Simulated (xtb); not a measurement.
H4O4Zr, SMILES [OH][Zr]([OH])([OH])[OH], multiplicity 1. All values are semi-empirical tight-binding results from xtb (GFN2-xTB unless named), good for trends rather than for accurate numbers. Geometry optimised at GFN2-xTB. The spin state was assumed, not searched. The isomer is the one that the SMILES or the coordinates give; other isomers of the formula were not compared. One conformer was computed; it need not be the lowest.

For metal compounds this method's bond lengths and energies can be far off.

```
Quantity                                      Result
-------------------------------------  -------------
point group as xtb finds it                       S4
orbital gap                                  4.87 eV
zero-point energy                      27.7 kcal/mol
G − E(el) at 298.15 K (modified RRHO)   5.9 kcal/mol
```
